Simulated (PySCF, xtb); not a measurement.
dichlorodifluoromethane cation (CCl₂F₂), SMILES FC(F)(Cl)Cl (connectivity only; charge and spin as stated), charge +1, multiplicity 2.

Harmonic wavenumbers (cm⁻¹) from GFN2-xTB in xtb at its own minimum, in rising order: 207, 245, 328, 341, 393, 559, 592, 1116, 1256.

Problem. What does B3LYP-D3(BJ)/def2-SVP (PySCF) give at its own minimum? (The exact figures need the calculation; the answer reports its results.)

Solution. 249, 275, 345, 408, 439, 637, 681, 1213, 1404. Paired by order, the mean absolute difference is 68 cm⁻¹ and the zero-point energies are 7.2 and 8.1 kcal/mol.
